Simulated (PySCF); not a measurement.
Gas-phase reaction: 2 SiCl2F2 = SiF3 + SiCl3F + Cl

Energies from PySCF, thermal terms from the rigid-rotor harmonic-oscillator model, ideal gas at 1 bar. † marks an energy on the PBE0/def2-TZVP geometry and frequencies; other levels use their own. MP2 freezes the core. 6-31G* has spherical d functions here. Open shells (unrestricted): SiF3 (multiplicity 2), Cl (multiplicity 2, electronic degeneracy 6); the rest are closed-shell singlets. Spin-orbit splitting is ignored; it lowers the true energy and changes the entropy of Cl. B3LYP is the form with VWN-RPA correlation. MP2 isn't extrapolated to the basis-set limit; its ΔH°(298 K) is 470.2 kJ in def2-SVP and 497.8 kJ in def2-TZVPP. The harmonic model lacks anharmonicity and excited electronic states, which grow with temperature; levels with a mode under 35 cm⁻¹ are left out.

```json
[
 {"level": "B3LYP/6-31G*", "ΔE electronic, kJ": "471", "ΔH°(298 K), kJ": "467", "ΔS°(298 K), J/K": "137", "ΔG°(1400 K), kJ": "276"},
 {"level": "BLYP/def2-TZVP†", "ΔE electronic, kJ": "455", "ΔH°(298 K), kJ": "451", "ΔS°(298 K), J/K": "137", "ΔG°(1400 K), kJ": "261"},
 {"level": "HF/def2-TZVP†", "ΔE electronic, kJ": "384", "ΔH°(298 K), kJ": "380", "ΔS°(298 K), J/K": "137", "ΔG°(1400 K), kJ": "189"},
 {"level": "MP2/def2-TZVPP†", "ΔE electronic, kJ": "502", "ΔH°(298 K), kJ": "498", "ΔS°(298 K), J/K": "137", "ΔG°(1400 K), kJ": "307"},
 {"level": "PBE/def2-SVP", "ΔE electronic, kJ": "482", "ΔH°(298 K), kJ": "478", "ΔS°(298 K), J/K": "136", "ΔG°(1400 K), kJ": "288"},
 {"level": "PBE0/def2-TZVP", "ΔE electronic, kJ": "485", "ΔH°(298 K), kJ": "481", "ΔS°(298 K), J/K": "137", "ΔG°(1400 K), kJ": "290"},
 {"level": "r2SCAN/def2-TZVP†", "ΔE electronic, kJ": "489", "ΔH°(298 K), kJ": "485", "ΔS°(298 K), J/K": "137", "ΔG°(1400 K), kJ": "294"},
 {"level": "ωB97X-V/def2-TZVP†", "ΔE electronic, kJ": "501", "ΔH°(298 K), kJ": "497", "ΔS°(298 K), J/K": "137", "ΔG°(1400 K), kJ": "307"}
]
```
ΔH° is lowest at HF/def2-TZVP† and highest at MP2/def2-TZVPP†. No reference value is set beside these.
